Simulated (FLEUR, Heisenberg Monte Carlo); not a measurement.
# Anisotropy, exchange couplings, spiral energies and Dzyaloshinskii–Moriya interaction of 1 ML Fe on Os(0001), fcc site, 1 substrate layers with FLEUR

Aim: the anisotropy, exchange couplings, spiral energies and Dzyaloshinskii–Moriya interaction of 1 ML Fe on Os(0001), fcc site, 1 substrate layers from single passes in the potential of one collinear state.

Program: FLEUR MaX-R8.1. Level of theory: LDA (VWN); all-electron FLAPW film, Dirac cores, scalar-relativistic bands. Results are calculated unless marked as measured.

Report form: the programs' logs are mostly left out.

## (1) The structure

The cell holds 2 atoms: 1 Os and 1 Fe. Cell: a = 2.734 Å, b = 2.734 Å, c = 16.100 Å, α = 90.0°, β = 90.0°, γ = 120.0°. Pseudomorphic film on a typed substrate lattice, hard-sphere layer spacings, unrelaxed. Vacuum lies along c.

## (2) The magnetic state

The force theorems are single passes in this state's potential, so it has to be converged first.

No symmetry is used, so that later steps may turn the spins freely; k and −k are joined. FLEUR takes the sheet as a true film: the images along c are dropped, heights are typed in bohr, and the vacuum on both sides is semi-infinite. inpgen writes inp.xml from crystal.txt; cutoffs, mixing, functional, smearing and local orbitals are then set in the file. The k list scf (kpts.xml, not shown) is a Γ-centred 14×14×1 mesh; where the ranks do not divide the number of points, some are split in two of half the weight.

inp.xml reads:

```
<?xml version="1.0" encoding="UTF-8" standalone="no"?>
<fleurInput fleurInputVersion="0.39">
   <comment>
      FeOs
   </comment>
   <calculationSetup>
      <cutoffs Kmax="4.32" Gmax="13.0" GmaxXC="13.0" numbands="0"/>
      <scfLoop itmax="120" minDistance="0.00002" maxIterBroyd="15" imix="Anderson" alpha="0.03" precondParam="0.0" spinf="2.0" sdNocoIR="T"/>
      <coreElectrons ctail="F" frcor="F" kcrel="0" coretail_lmax="0"/>
      <xcFunctional name="vwn" relativisticCorrections="F"/>
      <magnetism jspins="2" l_noco="F" l_ss="F">
         <qss>0.0 0.0 0.0</qss>
         <mtNocoParams l_mperp="F" l_mtNocoPot="F" l_relaxSQA="F" mag_mixing_scheme="0" mix_RelaxWeightOffD="1.0" l_constrained="F" mix_constr="1.0"/>
         <sourceFreeMag l_sourceFree="F" l_scaleMag="F" mag_scale="1.0"/>
      </magnetism>
      <soc l_soc="F" theta="0.0" phi="0.0" spav="F"/>
      <expertModes spex="0" secvar="F"/>
      <geometryOptimization l_f="F" forcealpha="1.0" forcemix="BFGS" epsdisp="0.00001" epsforce="0.00001"/>
      <ldaU l_linMix="F" mixParam="0.05" spinf="1.0"/>
   </calculationSetup>
   <cell>
      <bzIntegration valenceElectrons="30.0" mode="hist" fermiSmearingEnergy="0.00293995">
         <kPointListSelection listName="scf"/>
         <xi:include xmlns:xi="http://www.w3.org/2001/XInclude" href="kpts.xml"> </xi:include>
      </bzIntegration>
      <xi:include xmlns:xi="http://www.w3.org/2001/XInclude" href="sym.xml"> </xi:include>
      <filmLattice scale="1.0" dVac="9.49" dTilda="11.99">
         <bravaisMatrixFilm>
            <row-1>    5.1667001356448914     0.0000000143052268</row-1>
            <row-2>   -2.5833500802096001     4.4744935640505812</row-2>
         </bravaisMatrixFilm>
         <vacuumEnergyParameters vacuum="1" spinUp="-.25" spinDown="-.25"/>
         <vacuumEnergyParameters vacuum="2" spinUp="-.25" spinDown="-.25"/>
      </filmLattice>
   </cell>
   <atomSpecies>
      <species name="Osmium (Os)" element="Os" atomicNumber="76">
         <mtSphere radius="2.36" gridPoints="781" logIncrement="0.017"/>
         <atomicCutoffs lmax="8" lnonsphr="6"/>
         <electronConfig flipSpins="F">
            <coreConfig>(1s1/2) (2s1/2) (2p1/2) (2p3/2) (3s1/2) (3p1/2) (3p3/2) (4s1/2) (3d3/2) (3d5/2) (4p1/2) (4p3/2) (5s1/2) (4d3/2) (4d5/2) (4f5/2) (4f7/2)</coreConfig>
            <valenceConfig>(5p1/2) (5p3/2) (6s1/2) (5d3/2) (5d5/2)</valenceConfig>
            <stateOccupation state="(5d3/2)" spinUp="1.200000" spinDown="1.200000"/>
            <stateOccupation state="(5d5/2)" spinUp="1.800000" spinDown="1.800000"/>
         </electronConfig>
         <energyParameters s="6" p="6" d="5" f="5"/>
         <lo type="SCLO" l="1" n="5" eDeriv="0"/>
      </species>
      <species name="Iron (Fe) 2.800" element="Fe" atomicNumber="26">
         <mtSphere radius="2.36" gridPoints="781" logIncrement="0.016"/>
         <atomicCutoffs lmax="8" lnonsphr="6"/>
         <electronConfig flipSpins="F">
            <coreConfig>(1s1/2) (2s1/2) (2p1/2) (2p3/2)</coreConfig>
            <valenceConfig>(3s1/2) (3p1/2) (3p3/2) (4s1/2) (3d3/2) (3d5/2)</valenceConfig>
            <stateOccupation state="(3d3/2)" spinUp="1.4" spinDown="1.0"/>
            <stateOccupation state="(3d5/2)" spinUp="3.0" spinDown="0.6"/>
         </electronConfig>
         <energyParameters s="4" p="4" d="3" f="4"/>
         <lo type="SCLO" l="0" n="3" eDeriv="0"/>
         <lo type="SCLO" l="1" n="3" eDeriv="0"/>
      </species>
   </atomSpecies>
   <atomGroups>
      <atomGroup species="Osmium (Os)">
         <filmPos label="                   1">.0000000000 .0000000000 -1.9841285849</filmPos>
         <force calculate="T" relaxXYZ="TTT"/>
         <nocoParams  alpha="0.0" beta="0.0"/>
      </atomGroup>
      <atomGroup species="Iron (Fe) 2.800">
         <filmPos label="                   2">-1.000/3.000 1.000/3.000 1.9841285849</filmPos>
         <force calculate="T" relaxXYZ="TTT"/>
         <nocoParams  alpha="0.0" beta="0.0"/>
      </atomGroup>
   </atomGroups>
   <output dos="F" band="F" slice="F">
      <bandDOS minEnergy="-.5*Htr" maxEnergy="0.5*Htr" sigma="0.015" storeEVData="T"/>
      <plotting iplot="0" polar="F">
         <plot TwoD="T" vec1="  1.0  0.0  0.0" vec2="  0.0  1.0  0.0" vec3="  0.0  0.0  1.0" zero="  0.0  0.0 -0.5" file="plot"/>
      </plotting>
      <moessbauerParams electricFieldGradient="F" isomerShift="F" coreHyperfine="F" valenceHyperfine="F"/>
   </output>
</fleurInput>
```

crystal.txt reads:

```
FeOs
&input film=T cartesian=F /
2.73409996739  0.00000000757  0.00000000000
-1.36704999025  2.36780002446  0.00000000000
0.00000000000  0.00000000000  1.00000000000
1.8897261246
1.0 1.0 1.0

2
76 0.00000000000  0.00000000000  -1.98412858494
26 0.66666666667  0.33333333333  1.98412858494 : 2.800

&kpt div1=14 div2=14 div3=1 gamma=T /
```

Launch:

```
> OMP_NUM_THREADS=1 inpgen -f crystal.txt -nosym -noco > inpgen.log  # inp.xml is then edited as shown
> OMP_NUM_THREADS=1 mpirun -n 4 fleur_MPI > fleur.log
```

The job ended after 3 min (4 MPI ranks of Intel Xeon Platinum 8488C (Sapphire Rapids), shared host; peak memory 0.84 GiB).

Numbers from this step:

| Property | Result |
| --- | --- |
| free energy | -504571.6712 eV |
| program's band gap on this mesh (in a metal only a level spacing) | 6.06e-8 eV |
| magnetization | 2.243 μB |
| final state | ferromagnetic, with opposed induced moments |
| largest moment | 2.472 μB |

After 41 cycles the largest moment stands at 2.47 μB.

## (3) Energy against the direction of the moments, rung 1

Anisotropy is a small difference, so it is taken from sums over occupied states at a frozen potential, where most errors cancel.

One pass with spin–orbit coupling for each direction, from the saved density. The k list mae (kpts.xml, not shown) is a Γ-centred 11×11×1 mesh.

Edit inp.xml of step 2 so:

```diff
@@ -6,4 +6,4 @@
    <calculationSetup>
-      <cutoffs Kmax="4.32" Gmax="13.0" GmaxXC="13.0" numbands="0"/>
-      <scfLoop itmax="120" minDistance="0.00002" maxIterBroyd="15" imix="Anderson" alpha="0.03" precondParam="0.0" spinf="2.0" sdNocoIR="T"/>
+      <cutoffs Kmax="4.32" Gmax="13.0" GmaxXC="13.0" numbands="78"/>
+      <scfLoop itmax="1" minDistance="0.00002" maxIterBroyd="15" imix="Anderson" alpha="0.03" precondParam="0.0" spinf="2.0" sdNocoIR="T"/>
       <coreElectrons ctail="F" frcor="F" kcrel="0" coretail_lmax="0"/>
@@ -15,3 +15,3 @@
       </magnetism>
-      <soc l_soc="F" theta="0.0" phi="0.0" spav="F"/>
+      <soc l_soc="T" theta="0.0" phi="0.0" spav="F"/>
       <expertModes spex="0" secvar="F"/>
@@ -22,3 +22,3 @@
       <bzIntegration valenceElectrons="30.0" mode="hist" fermiSmearingEnergy="0.00293995">
-         <kPointListSelection listName="scf"/>
+         <kPointListSelection listName="mae"/>
          <xi:include xmlns:xi="http://www.w3.org/2001/XInclude" href="kpts.xml"> </xi:include>
@@ -81,2 +81,5 @@
    </output>
+   <forceTheorem>
+      <MAE theta="0.0 1.5707963 1.5707963 0.5235988 1.0471976" phi="0.0 0.0 1.5707963 0.0 0.0"/>
+   </forceTheorem>
 </fleurInput>
```

Launch:

```
> OMP_NUM_THREADS=1 mpirun -n 4 fleur_MPI -warn_only > fleur.log
```

Wall time 31 s (4 MPI ranks); peak memory 0.65 GiB.

Anisotropy energies, by row:

| axis | x | y | z | band energy less the first axis' (meV a cell) |
| --- | --- | --- | --- | --- |
| z | 0 | 0 | 1 | 0 |
| x | 1 | 0 | 0 | -7.865 |
| y | 0 | 1 | 0 | -7.848 |
| 30 degrees from z toward x | 0.5 | 0 | 0.866 | -1.879 |
| 60 degrees from z toward x | 0.866 | 0 | 0.5 | -5.805 |

Shape anisotropy is not in these numbers.

## (4) Energy against the direction of the moments, rung 2

A second rung shows how far the first can be trusted.

The k list mae (kpts.xml, not shown) is a Γ-centred 27×27×1 mesh.

inp.xml is that of step 3.

The job ended after 2.9 min (4 MPI ranks; peak memory 1.9 GiB).

Anisotropy energies, by row:

| axis | x | y | z | band energy less the first axis' (meV a cell) |
| --- | --- | --- | --- | --- |
| z | 0 | 0 | 1 | 0 |
| x | 1 | 0 | 0 | -9.226 |
| y | 0 | 1 | 0 | -9.24 |
| 30 degrees from z toward x | 0.5 | 0 | 0.866 | -2.343 |
| 60 degrees from z toward x | 0.866 | 0 | 0.5 | -6.959 |

## (5) Cone spirals

A wider cone gives larger energy differences but is a harder test of the force theorem; spirals of any q fit in this cell.

All spins tilt by 30° and precess with wavevector q. The points are the irreducible ones of a 6×6×1 mesh. The k list spirals (kpts.xml, not shown) is a Γ-centred 24×24×1 mesh.

Edit inp.xml of step 4 so:

```diff
@@ -6,3 +6,3 @@
    <calculationSetup>
-      <cutoffs Kmax="4.32" Gmax="13.0" GmaxXC="13.0" numbands="78"/>
+      <cutoffs Kmax="4.32" Gmax="13.0" GmaxXC="13.0" numbands="0"/>
       <scfLoop itmax="1" minDistance="0.00002" maxIterBroyd="15" imix="Anderson" alpha="0.03" precondParam="0.0" spinf="2.0" sdNocoIR="T"/>
@@ -10,3 +10,3 @@
       <xcFunctional name="vwn" relativisticCorrections="F"/>
-      <magnetism jspins="2" l_noco="F" l_ss="F">
+      <magnetism jspins="2" l_noco="T" l_ss="T">
          <qss>0.0 0.0 0.0</qss>
@@ -15,3 +15,3 @@
       </magnetism>
-      <soc l_soc="T" theta="0.0" phi="0.0" spav="F"/>
+      <soc l_soc="F" theta="0.0" phi="0.0" spav="F"/>
       <expertModes spex="0" secvar="F"/>
@@ -22,3 +22,3 @@
       <bzIntegration valenceElectrons="30.0" mode="hist" fermiSmearingEnergy="0.00293995">
-         <kPointListSelection listName="mae"/>
+         <kPointListSelection listName="spirals"/>
          <xi:include xmlns:xi="http://www.w3.org/2001/XInclude" href="kpts.xml"> </xi:include>
@@ -66,3 +66,3 @@
          <force calculate="T" relaxXYZ="TTT"/>
-         <nocoParams  alpha="0.0" beta="0.0"/>
+         <nocoParams  alpha="0.0" beta="0.5235988"/>
       </atomGroup>
@@ -71,3 +71,3 @@
          <force calculate="T" relaxXYZ="TTT"/>
-         <nocoParams  alpha="0.0" beta="0.0"/>
+         <nocoParams  alpha="0.0" beta="0.5235988"/>
       </atomGroup>
@@ -82,3 +82,11 @@
    <forceTheorem>
-      <MAE theta="0.0 1.5707963 1.5707963 0.5235988 1.0471976" phi="0.0 0.0 1.5707963 0.0 0.0"/>
+      <spinSpiralDispersion>
+         <q>0.00000000 0.00000000 0.00000000</q>
+         <q>0.00000000 0.16666667 0.00000000</q>
+         <q>0.00000000 0.33333333 0.00000000</q>
+         <q>0.00000000 0.50000000 0.00000000</q>
+         <q>0.16666667 0.16666667 0.00000000</q>
+         <q>0.16666667 0.33333333 0.00000000</q>
+         <q>0.33333333 0.33333333 0.00000000</q>
+      </spinSpiralDispersion>
    </forceTheorem>
```

Elapsed: 6.9 min, on 4 MPI ranks; peak memory 1.4 GiB.

Spiral energies, by row:

| q1 | q2 | q3 | band energy less that at q = 0 (meV a cell) |
| --- | --- | --- | --- |
| 0 | 0 | 0 | 0 |
| 0 | 0.1667 | 0 | -2.18 |
| 0 | 0.3333 | 0 | -18.67 |
| 0 | 0.5 | 0 | -22.16 |
| 0.1667 | 0.1667 | 0 | -9.042 |
| 0.1667 | 0.3333 | 0 | -25.21 |
| 0.3333 | 0.3333 | 0 | -34.06 |

## (6) Couplings in real space

Energy differences over sin² of the cone give J(q); symmetry fills the mesh, and a Fourier sum gives the pairs.

J by shell of neighbours. Convention: E = -sum over ordered pairs of J e_i.e_j, unit vectors; induced moments turn with the spiral.

| from | to | distance (Å) | count | J (meV) |
| --- | --- | --- | --- | --- |
| Fe2 | Fe | 2.73 | 6 | -15.5 |
| Fe2 | Fe | 4.74 | 6 | 2.72 |
| Fe2 | Fe | 5.47 | 6 | 0.587 |
| Fe2 | Fe | 7.23 | 12 | -0.124 |

Pairs that symmetry makes alike are averaged. Farther pairs are folded with their periodic images: they enter the temperatures but not the table.

Derived from these couplings:

```
distance up to which pairs are told from their periodic images                      : 8.202 Å
largest imaginary part left by the Fourier sum                                      : 1.13e-14 meV
wavevector of the mean-field order                                                  : 0.3333, 0.3333, 0 reciprocal lattice
energy of the cheapest spiral on the q mesh, over sin² of its cone, a magnetic atom : -136.2 meV
its wavevector                                                                      : 0.3333, 0.3333, 0 reciprocal lattice
ordering temperature, mean field                                                    : 524.1 K
```

## (7) Finite temperature

Classical unit spins on 24×24×1 cells (576 spins), 42 couplings a spin. Heat-bath moves, cooled from random spins, 300 sweeps to settle and 800 measured at each temperature, averaged over 4 runs.

It took 6.8 s on 4 threads; 27 s of CPU time.

| T (K) | net moment | heat capacity (k_B a spin) |
| --- | --- | --- |
| 78.6 | 0.01 | 1.07 |
| 105 | 0.01 | 1.14 |
| 131 | 0.01 | 1.08 |
| 157 | 0.01 | 1.24 |
| 183 | 0.02 | 1.23 |
| 210 | 0.02 | 1.44 |
| 236 | 0.02 | 1.82 |
| 262 | 0.02 | 1.97 |
| 288 | 0.02 | 1.62 |
| 314 | 0.02 | 1.33 |
| 341 | 0.02 | 0.98 |
| 367 | 0.02 | 0.81 |
| 393 | 0.02 | 0.71 |
| 419 | 0.02 | 0.59 |
| 446 | 0.02 | 0.54 |
| 472 | 0.02 | 0.47 |
| 498 | 0.03 | 0.43 |
| 524 | 0.03 | 0.36 |
| 550 | 0.03 | 0.35 |

The cooled spins do not end in the run's own pattern, so only the heat capacity marks where order grows.

## (8) Spirals along a path, cone 90°

A path through the zone shows where the energy has its minimum.

The k list path (kpts.xml, not shown) is a Γ-centred 20×20×1 mesh.

Edit inp.xml of step 5 so:

```diff
@@ -22,3 +22,3 @@
       <bzIntegration valenceElectrons="30.0" mode="hist" fermiSmearingEnergy="0.00293995">
-         <kPointListSelection listName="spirals"/>
+         <kPointListSelection listName="path"/>
          <xi:include xmlns:xi="http://www.w3.org/2001/XInclude" href="kpts.xml"> </xi:include>
@@ -66,3 +66,3 @@
          <force calculate="T" relaxXYZ="TTT"/>
-         <nocoParams  alpha="0.0" beta="0.5235988"/>
+         <nocoParams  alpha="0.0" beta="1.5707963"/>
       </atomGroup>
@@ -71,3 +71,3 @@
          <force calculate="T" relaxXYZ="TTT"/>
-         <nocoParams  alpha="0.0" beta="0.5235988"/>
+         <nocoParams  alpha="0.0" beta="1.5707963"/>
       </atomGroup>
@@ -84,8 +84,11 @@
          <q>0.00000000 0.00000000 0.00000000</q>
-         <q>0.00000000 0.16666667 0.00000000</q>
-         <q>0.00000000 0.33333333 0.00000000</q>
-         <q>0.00000000 0.50000000 0.00000000</q>
-         <q>0.16666667 0.16666667 0.00000000</q>
-         <q>0.16666667 0.33333333 0.00000000</q>
-         <q>0.33333333 0.33333333 0.00000000</q>
+         <q>0.16666667 -0.00000000 0.00000000</q>
+         <q>0.33333334 -0.00000000 0.00000000</q>
+         <q>0.50000000 -0.00000001 0.00000000</q>
+         <q>0.44444445 0.11111110 0.00000000</q>
+         <q>0.38888889 0.22222221 0.00000000</q>
+         <q>0.33333334 0.33333332 0.00000000</q>
+         <q>0.22222222 0.22222222 0.00000000</q>
+         <q>0.11111111 0.11111111 0.00000000</q>
+         <q>0.00000000 0.00000000 0.00000000</q>
       </spinSpiralDispersion>
```

Run time: 6.6 min. Hardware: 4 MPI ranks; peak memory 1.1 GiB; 26 min of CPU time.

## (9) Spiral dispersion

Wavevectors, in fractions of the reciprocal vectors: (0, 0, 0); (0.167, 0, 0); (0.333, 0, 0); (0.5, 0, 0); (0.444, 0.111, 0); (0.389, 0.222, 0); (0.333, 0.333, 0); (0.222, 0.222, 0); (0.111, 0.111, 0); (0, 0, 0). Straight legs join the named points.

The energy less that at q = 0, over sin^2 of the cone, cone 90 degrees by path:

| path (Å⁻¹) | energy less that at q = 0, over sin^2 of the cone, cone 90 degrees (meV a magnetic atom) |
| --- | --- |
| 0.00 | 0 |
| 0.44 | -14.3 |
| 0.88 | -84.7 |
| 1.33 | -108 |
| 1.58 | -111 |
| 1.84 | -130 |
| 2.09 | -130 |
| 2.60 | -113 |
| 3.11 | -28.2 |
| 3.62 | 0 |

## (10) Chiral energy of spirals

Without an inversion centre the two senses of rotation can differ in energy; q and −q test that.

Flat spirals are solved without spin–orbit coupling, which is then added to first order for three rotation axes. The k list dmi (kpts.xml, not shown) is a Γ-centred 20×20×1 mesh.

Edit inp.xml of step 8 so:

```diff
@@ -15,3 +15,3 @@
       </magnetism>
-      <soc l_soc="F" theta="0.0" phi="0.0" spav="F"/>
+      <soc l_soc="F" theta="0.0" phi="0.0" spav="T"/>
       <expertModes spex="0" secvar="F"/>
@@ -22,3 +22,3 @@
       <bzIntegration valenceElectrons="30.0" mode="hist" fermiSmearingEnergy="0.00293995">
-         <kPointListSelection listName="path"/>
+         <kPointListSelection listName="dmi"/>
          <xi:include xmlns:xi="http://www.w3.org/2001/XInclude" href="kpts.xml"> </xi:include>
@@ -82,5 +82,7 @@
    <forceTheorem>
-      <spinSpiralDispersion>
+      <DMI theta="0.0 1.5707963 1.5707963" phi="0.0 0.0 1.5707963">
+      <qVectors>
          <q>0.00000000 0.00000000 0.00000000</q>
          <q>0.16666667 -0.00000000 0.00000000</q>
+         <q>-0.16666667 0.00000000 -0.00000000</q>
          <q>0.33333334 -0.00000000 0.00000000</q>
@@ -91,5 +93,4 @@
          <q>0.22222222 0.22222222 0.00000000</q>
-         <q>0.11111111 0.11111111 0.00000000</q>
-         <q>0.00000000 0.00000000 0.00000000</q>
-      </spinSpiralDispersion>
+      </qVectors>
+      </DMI>
    </forceTheorem>
```

Elapsed: 6.2 min, on 4 MPI ranks; peak memory 1.1 GiB; 25 min of CPU time.

First order in the spin-orbit coupling, flat spirals. Spin orbit energy of spirals, by row:

| q1 | q2 | q3 | qx (Å⁻¹) | qy | qz | rotation axis z (meV a cell) | axis x | axis y |
| --- | --- | --- | --- | --- | --- | --- | --- | --- |
| 0 | 0 | 0 | 0 | 0 | 0 | 0 | 0 | 0 |
| 0.1667 | 0 | 0 | 0.383 | 0.2211 | 0 | 0 | 8.403 | -14.55 |
| -0.1667 | 0 | 0 | -0.383 | -0.2211 | 0 | 0 | -8.403 | 14.55 |
| 0.3333 | 0 | 0 | 0.766 | 0.4423 | 0 | 0 | 5.931 | -10.27 |
| 0.5 | 0 | 0 | 1.149 | 0.6634 | 0 | 0 | 0.09388 | -0.1627 |
| 0.4444 | 0.1111 | 0 | 1.021 | 0.8845 | 0 | -2.388 | 2.599 | 1.28 |
| 0.3889 | 0.2222 | 0 | 0.8937 | 1.106 | 0 | -2.66 | 3.936 | 2.133 |
| 0.3333 | 0.3333 | 0 | 0.766 | 1.327 | 0 | -2.512 | -0.01143 | 0.006531 |
| 0.2222 | 0.2222 | 0 | 0.5107 | 0.8845 | 0 | 0.1459 | 11.43 | -6.6 |

Parts of the atoms at the smallest wavevector:

| atom | rotation axis z (meV) | axis x | axis y |
| --- | --- | --- | --- |
| Os1 | 0 | 8.502 | -14.73 |
| Fe2 | 0 | -0.09905 | 0.1717 |

(Continued in part 2 of 2.)

[Logs and program files are shortened in this print: banners, set-up blocks, solver, clock and traceback lines can be left out without a mark of their own.]

[Logs are printed without paths, hosts, clocks, repeated set-up lines and the standing remarks that a program may print on its own settings, such as how far it seeks lower states.]

[Hosts, paths, dates, database ids (printed as entryN), source tags and the programs' standing remarks are cut or masked in the printed files.]

[Where a cell is said to come from a database of computed structures, the database is the Materials Project.]
